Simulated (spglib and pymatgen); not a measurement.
Space group Immm (No. 71); a = 4.9737 Å, b = 8.6081 Å, c = 8.6314 Å, α = β = γ = 90.00°

```csv
atom,site,symmetry,x,y,z
Gd,2a,mmm,0.0000,0.0000,0.0000
Al,4i,mm2,0.0000,0.0000,0.3476
Al,4g,m2m,0.0000,0.3392,0.0000
Al,4j,mm2,0.5000,0.0000,0.1971
Fe,8k,-1,0.2500,0.2500,0.2500
Fe,4h,m2m,0.5000,0.2390,0.0000
```

All Al atoms are moved by 0.15 Å along [110], the rest is kept.

### Question
What space group results, and how do the sites split?

### Answer
Monoclinic, point group m (order 2, from 8), Pearson symbol mS26. Geometry alone; nothing is said of energy. Sites in one of the equivalent settings:

Space group Cm (No. 8); a = 9.9417 Å, b = 8.6314 Å, c = 4.9737 Å, α = γ = 90.00°, β = 120.02°

```
atom  site  symmetry       x       y       z
----  ----  --------  ------  ------  ------
Gd      2a         m  0.0000  0.0000  0.0000
Al      4b         1  0.4849  0.1524  0.0000
Al      2a         m  0.1457  0.5000  0.6608
Al      2a         m  0.3241  0.0000  0.3392
Al      4b         1  0.4849  0.3029  0.5000
Fe      4b         1  0.2500  0.2500  0.0000
Fe      4b         1  0.2500  0.2500  0.5000
Fe      2a         m  0.7390  0.5000  0.7390
Fe      2a         m  0.2610  0.5000  0.2610
```

Coordinates from mp-1224928 of the Materials Project (computed, not measured). Worked out with spglib and pymatgen to 0.01 Å.
